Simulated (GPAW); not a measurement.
# 1 ML Co on Ag(111), fcc site, 3 substrate layers: which magnetic order is lowest

Does 1 ML Co on Ag(111), fcc site, 3 substrate layers prefer parallel or opposed moments, or none?

Method: PBE; plane waves with GPAW's PAW setups, scalar-relativistic, in GPAW 26.7.0.

## Step 1: The starting structure

The cell holds 4 atoms: 3 Ag and 1 Co. Cell: a = 2.889 Å, b = 2.889 Å, c = 20.834 Å, α = 90.0°, β = 90.0°, γ = 120.0°. pseudomorphic film on the substrate's lattice, hard-sphere layer spacings, unrelaxed, 14 A of vacuum. Vacuum lies along c.

Coordinates:

```
Ag Co
1.0
     2.88889    0.00000    0.00000
    -1.44444    2.50185    0.00000
     0.00000    0.00000   20.83369
Ag Co
3 1
Direct
  0.00000 0.00000 0.33599
  0.66667 0.33333 0.44921
  0.33333 0.66667 0.56243
  0.00000 0.00000 0.66401
```

## Step 2: Start 1: ferro +

The parallel start comes first: it fits the smallest cell, keeps the most symmetry and shows whether parallel moments form.

The input, order1.py:

```python
import json
import numpy as np
from ase import Atoms
from ase.parallel import paropen, parprint
from gpaw import GPAW

atoms = Atoms(['Ag', 'Ag', 'Ag', 'Co'],
    cell=[[2.888885, 0.0, 0.0],
         [-1.444442, 2.501848, 0.0],
         [0.0, 0.0, 20.833689]],
    scaled_positions=[[0.0, 0.0, 0.335994],
         [0.666667, 0.333333, 0.449213],
         [0.333333, 0.666667, 0.562432],
         [0.0, 0.0, 0.664006]],
    pbc=True,
    magmoms=[0.0, 0.0, 0.0, 2.0])
atoms.calc = GPAW(mode={'name': 'pw', 'ecut': 500},
    xc='PBE',
    kpts={'size': (14, 14, 1), 'gamma': True},
    occupations={'name': 'fermi-dirac', 'width': 0.05},
    convergence={'density': 1e-05, 'energy': 1e-05},
    maxiter=250,
    symmetry={'tolerance': 1e-4},
    txt='order1.txt')
e = atoms.get_potential_energy(force_consistent=True)
res = {'free_energy': e, 'energy_sigma0': atoms.get_potential_energy(), 'fermi_energy': atoms.calc.get_fermi_level()}
res['moments'] = atoms.get_magnetic_moments().tolist()
res['total'] = atoms.get_magnetic_moment()
parprint('site moments (muB):', np.round(res['moments'], 3))
parprint(f"total moment: {res['total']:.3f} muB")
parprint(f'free energy: {e:.6f} eV')
atoms.calc.write('order1.gpw')
with paropen('results.json', 'w') as f:
    json.dump(res, f)
```

The run is started by

```bash
$ OMP_NUM_THREADS=1 mpirun -n 4 gpaw python order1.py > order1.log
```

Numbers of over 12 decimals in the logs are rounded to 6 here.

The program printed:

```text
site moments (muB): [0.011 0.013 0.004 1.949]
total moment: 1.944 muB
free energy: -14.653311 eV

--- order1.txt ---
Input parameters:
  mode=PW(ecut=500),
  convergence={'density': 1e-05, 'energy': 1e-05},
  kpts=MonkhorstPack(size=(14, 14, 1), gamma=True),
  maxiter=250,
  occupations=Occupations(name='fermi-dirac', width=0.05),
  symmetry=Symmetry(tolerance=0.0001),
  xc=XC(name='PBE')

Diagonalizing LCAO Hamiltonian
Converting LCAO to pw mode

       Co

        Ag

           Ag

       Ag

Atoms  # Å, Bohr magnetons
|   | symbol |         x |        y |         z |    initial magnetic moments |
|---|--------|-----------|----------|-----------|-----------------------------|
| 0 |     Ag |  0.000000 | 0.000000 |  6.999995 | ( 0.0000,  0.0000,  0.0000) |
| 1 |     Ag |  1.444444 | 0.833948 |  9.358764 | ( 0.0000,  0.0000,  0.0000) |
| 2 |     Ag | -0.000001 | 1.667900 | 11.717533 | ( 0.0000,  0.0000,  0.0000) |
| 3 |     Co |  0.000000 | 0.000000 | 13.833694 | ( 0.0000,  0.0000,  2.0000) |

Unit cell  # Å
| periodic |         x |        y |         z |   lengths |     angles |
|----------|-----------|----------|-----------|-----------|------------|
|      yes |  2.888885 | 0.000000 |  0.000000 |  2.888885 |  90.000000 |
|      yes | -1.444442 | 2.501848 |  0.000000 |  2.888885 |  90.000000 |
|      yes |  0.000000 | 0.000000 | 20.833689 | 20.833689 | 119.999989 |

Number of symmetries: 6

BZ-sampling:
  Number of BZ points: 196
  Number of IBZ points: 24

  Monkhorst-Pack size: [14, 14, 1]
  Monkhorst-Pack shift: [0.035714, 0.035714, 0.0]

K-points  # in reciprocal-cell coordinates
|     |                                coordinates |     weight |
|-----|--------------------------------------------|------------|
|   0 | (  0.00000000,   0.00000000,   0.00000000) | 0.00510204 |
|   1 | (  0.07142857,   0.00000000,   0.00000000) | 0.03061224 |
|   2 | (  0.14285714,  -0.07142857,   0.00000000) | 0.03061224 |
|   3 | (  0.14285714,   0.00000000,   0.00000000) | 0.03061224 |
|   4 | (  0.21428571,  -0.07142857,   0.00000000) | 0.06122449 |
|   5 | (  0.21428571,   0.00000000,   0.00000000) | 0.03061224 |
|   6 | (  0.28571429,  -0.14285714,   0.00000000) | 0.03061224 |
|   7 | (  0.28571429,  -0.07142857,   0.00000000) | 0.06122449 |
|   8 | (  0.28571429,   0.00000000,   0.00000000) | 0.03061224 |
|   9 | (  0.35714286,  -0.14285714,   0.00000000) | 0.06122449 |
| ... |                                            |            |
|  23 | (  0.50000000,   0.50000000,   0.00000000) | 0.01530612 |

Plane wave coefficients: 3844
Cutoff: 500.0 eV

Spin-components: 2 (collinear spins)
Bands:           42
Projectors:      24
Spin-degeneracy: 1
Datatype:        complex128

Parallelization:
  kpt:    4
  domain: 1
  band:   1

Density:
  Valence electrons: 60.0
  Components: 2
  Grid points: [ 15  15 108]
  Charge: 0.0  # |e|

Potential:
  Grid points: [ 15  15 108]

species:
  Ag:
    name:    Silver
    Z:       47.0
    valence: 17
    core:    30
    charge:  0.0  # [|e|]
    compensation charges:
      type: gauss
      rc: 0.40  # [Å]
      lmax: 2
    cutoffs:
      filter: 2.35  # [Å]
      core: 2.19  # [Å]
    projectors
    | kind |    occ | energy [eV] | rcut [Å] |
    |------|--------|-------------|----------|
    |   5s |  1.000 |      -4.401 |    1.286 |
    |   4p |  6.000 |     -58.577 |    1.328 |
    |   5p |  0.000 |      -0.738 |    1.328 |
    |   4d | 10.000 |      -7.446 |    1.180 |
    |    s |        |      22.811 |    1.286 |
    |    d |        |      19.766 |    1.180 |

    Using partial waves for Ag as LCAO basis

  Co:
    name:    Cobalt
    Z:       27.0
    valence: 9
    core:    18
    charge:  0.0  # [|e|]
    compensation charges:
      type: gauss
      rc: 0.32  # [Å]
      lmax: 2
    cutoffs:
      filter: 1.87  # [Å]
      core: 2.55  # [Å]
    projectors
    | kind |    occ | energy [eV] | rcut [Å] |
    |------|--------|-------------|----------|
    |   4s |  2.000 |      -5.469 |    1.005 |
    |   4p |  0.000 |      -1.277 |    1.058 |
    |   3d |  7.000 |      -8.205 |    1.005 |
    |    s |        |      21.742 |    1.005 |
    |    p |        |      25.934 |    1.058 |
    |    d |        |      19.007 |    1.005 |

    Using partial waves for Co as LCAO basis

Reference energy: -471696.188967  # eV

eigensolver:
  PPCG
  Converge bands: occupied
  niter=2

density mixing:
  MSR1-Mixer
  Pratt-step length: 0.05
  Maximum mixing coefficient: 0.75
  Old densities: 10
  SVD Regularization: 0.005
  Good broyden scale: 1.0
  Trust region scale: 1.0
  Backstep threshold: 4.0
  History deletion threshold: 6.0
  Fourier metric: weight=20.0, sigma=0.015

occupation numbers:
  Fermi-Dirac:
    width: 0.0500  # eV

poisson solver:
  ecut: 4000.0  # eV

xc functional:
  name: PBE with 2 nearest neighbor stencil

convergence criteria:
- Maximum integral of absolute [dens]ity change: 1e-05 electrons / valence electron
- Maximum [total energy] change in last 3 cyles: 1e-05 eV / valence electron
- Maximum integral of absolute [eigenst]ate change: 4e-08 eV^2 / valence electron
maximum number of iterations: 250

SCF iterations
|iter     |      energy | eigst |  dens |  magmom |
|---------|-------------|-------|-------|---------|
|iter:   1|       0s |  -19.829649 | -0.25 |       |  +2.0021|
|iter:   2|       2s |  -20.247896 | -1.21 | -0.91 |  +1.9119|
|iter:   3|       4s |  -15.338355 | -1.72 | -0.91 |  +1.9566|
|iter:   4|       7s |  -15.040384 | -2.15 | -1.26 |  +1.9188|
|iter:   5|       9s |  -14.710174 | -2.42 | -1.34 |  +1.8962|
|iter:   6|      12s |  -14.639099 | -2.32 | -1.56 |  +1.8988|
|iter:   7|      14s |  -14.622355 | -3.28 | -1.78 |  +1.9034|
|iter:   8|      17s |  -14.622998 | -3.57 | -1.91 |  +1.9166|
|iter:   9|      19s |  -14.627700 | -3.74 | -2.05 |  +1.9317|
|iter:  10|      22s |  -14.635641 | -3.54 | -2.29 |  +1.9504|
|iter:  11|      24s |  -14.637857 | -4.25 | -2.63 |  +1.9593|
|iter:  12|      26s |  -14.639329 | -4.72 | -2.80 |  +1.9579|
|iter:  13|      29s |  -14.640335 | -4.84 | -3.09 |  +1.9556|
|iter:  14|      31s |  -14.640719 | -5.12 | -3.16 |  +1.9533|
|iter:  15|      34s |  -14.641205 | -5.25 | -3.42 |  +1.9488|
|iter:  16|      36s |  -14.641340 | -5.62 | -3.38 |  +1.9459|
|iter:  17|      39s |  -14.641434c| -6.18 | -3.89 |  +1.9443|
|iter:  18|      41s |  -14.641436c| -6.43 | -4.02 |  +1.9440|
|iter:  19|      44s |  -14.641433c| -6.86 | -4.11 |  +1.9439|
|iter:  20|      45s |  -14.641438c| -7.46c| -4.83 |  +1.9439|
|iter:  21|      47s |  -14.641440c| -7.77c| -4.97 |  +1.9439|
|iter:  22|      48s |  -14.641441c| -8.34c| -5.35c|  +1.9440|

Converged in 22 steps
Energy contributions relative to reference atoms: (reference = -471696.188967)

Energy contributions:
  Kinetic:           3.688952
  Coulomb:          -6.237235
  Zero:              0.544351
  External:          0.000000
  Xc:              -12.625637
  Entropy:          -0.023741
  Spinorbit:         0.000000
  ----------------------------
  Free energy:     -14.653311
  Extrapolated:    -14.641441

dipole moment: (-8.367906, -14.479847, -0.030227)  # |e|*Ang

Total magnetic moment: (0.000000, 0.000000, 1.943954)

Local magnetic moments
|        x |        y |        z |
|----------|----------|----------|
| 0.000000 | 0.000000 | 0.011347 |  # Ag   0
| 0.000000 | 0.000000 | 0.013114 |  # Ag   1
| 0.000000 | 0.000000 | 0.004287 |  # Ag   2
| 0.000000 | 0.000000 | 1.949415 |  # Co   3

Fermi level: 0.890
Eigenvalues  # (at kpt = [0.000, 0.000, 0.000])
| band index |      eig [eV] | occ [0-1] |      eig [eV] | occ [0-1] |
|------------|---------------|-----------|---------------|-----------|
|          0 |       -54.644 |     1.000 |       -54.626 |     1.000 |
|        ... |               |           |               |           |
|         24 |        -2.659 |     1.000 |        -2.624 |     1.000 |
|         25 |        -2.209 |     1.000 |        -2.190 |     1.000 |
|         26 |        -2.209 |     1.000 |        -2.190 |     1.000 |
|         27 |        -1.312 |     1.000 |        -0.389 |     1.000 |
|         28 |        -1.178 |     1.000 |         0.485 |     1.000 |
|         29 |        -1.178 |     1.000 |         0.618 |     0.996 |
|         30 |        -0.835 |     1.000 |         0.618 |     0.996 |
|         31 |        -0.835 |     1.000 |         1.395 |     0.000 |
|         32 |         0.169 |     1.000 |         1.476 |     0.000 |
|         33 |         1.409 |     0.000 |         1.476 |     0.000 |
|         34 |         5.198 |     0.000 |         5.224 |     0.000 |
|         35 |         5.429 |     0.000 |         5.387 |     0.000 |
|         36 |         6.966 |     0.000 |         6.967 |     0.000 |
|         37 |         7.270 |     0.000 |         7.299 |     0.000 |
|         38 |         9.628 |     0.000 |         9.627 |     0.000 |
|         39 |        10.237 |     0.000 |        10.256 |     0.000 |
|        ... |               |           |               |           |
|         41 |        13.593 |     0.000 |        13.595 |     0.000 |

No gap
No difference between direct/indirect transitions
```

Elapsed: 54 s, on 4 MPI ranks of Arm Neoverse V2, shared host; peak memory 1 GiB; 3.6 min of CPU time.

Spin moment in the augmentation sphere by atom:

```csv
atom,spin moment in the augmentation sphere (μB)
Ag1,0.01
Ag2,0.01
Ag3,0.00
Co4,1.95
```

Read from the output:

```yaml
magnetization: 1.944 μB
final_state: ferromagnetic
```

After 22 cycles the largest moment stands at 1.95 μB.

(Continued in part 2 of 2.)

[Logs and program files are shortened in this print: banners, set-up blocks, solver, clock and traceback lines can be left out without a mark of their own.]

[Logs are printed without paths, hosts, clocks, repeated set-up lines and the standing remarks that a program may print on its own settings, such as how far it seeks lower states.]

[Hosts, paths, dates, database ids (printed as entryN), source tags and the programs' standing remarks are cut or masked in the printed files.]

[Where a cell is said to come from a database of computed structures, the database is the Materials Project.]
